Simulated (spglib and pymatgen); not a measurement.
Total pair distribution g(r) of the ideal crystal, all pairs weighted alike, broadened by a Gaussian of σ = 0.08 Å:

| r (Å) | g(r) |
|---|---|
| 1.8 | 0.00 |
| 1.9 | 0.04 |
| 2.0 | 0.87 |
| 2.1 | 4.00 |
| 2.2 | 4.10 |
| 2.3 | 0.93 |
| 2.4 | 0.05 |
| 2.5 | 0.00 |
| 2.6 | 0.08 |
| 2.7 | 0.91 |
| 2.8 | 2.48 |
| 2.9 | 1.91 |
| 3.0 | 1.10 |
| 3.1 | 0.71 |
| 3.2 | 1.29 |
| 3.3 | 1.75 |
| 3.4 | 0.68 |
| 3.5 | 0.11 |
| 3.6 | 0.04 |
| 3.7 | 0.01 |
| 3.8 | 0.10 |
| 3.9 | 0.76 |
| 4.0 | 1.60 |
| 4.1 | 1.11 |
| 4.2 | 0.48 |
| 4.3 | 0.69 |
| 4.4 | 1.28 |
| 4.5 | 3.35 |
| 4.6 | 2.68 |
| 4.7 | 0.73 |
| 4.8 | 0.71 |
| 4.9 | 0.76 |
| 5.0 | 0.49 |
| 5.1 | 0.31 |
| 5.2 | 0.29 |
| 5.3 | 0.17 |
| 5.4 | 0.29 |
| 5.5 | 0.69 |
| 5.6 | 1.83 |
| 5.7 | 1.45 |
| 5.8 | 0.33 |
| 5.9 | 0.64 |
| 6.0 | 2.26 |

Problem. Pick the candidate that matches the pair distribution.
A. Ce4Si3Rh4, C2/c (No. 15), a = 20.5870 Å, b = 5.6285 Å, c = 7.9045 Å, α = γ = 90.00°, β = 110.15°
B. Ce2(B2Rh3)3, P6/mmm (No. 191), a = b = 5.6253 Å, c = 8.5243 Å, α = β = 90.00°, γ = 120.00°
C. Ce4SiRh12, Im-3m (No. 229), a = b = c = 8.2518 Å, α = β = γ = 90.00°
D. Ce2Si3Rh, P6₃/mmc (No. 194), a = b = 8.2237 Å, c = 8.1840 Å, α = β = 90.00°, γ = 120.00°

Solution. B, Ce2(B2Rh3)3, P6/mmm (No. 191), a = b = 5.6253 Å, c = 8.5243 Å, α = β = 90.00°, γ = 120.00°

Other candidates: Ce4Si3Rh4, DFT-relaxed, Materials Project mp-1006390; Ce4SiRh12, DFT-relaxed, Materials Project mp-1190081; Ce2Si3Rh, DFT-relaxed, Materials Project mp-1191035.

Structure: Materials Project mp-1227070, relaxed with DFT. Worked out with spglib and pymatgen to 0.01 Å.
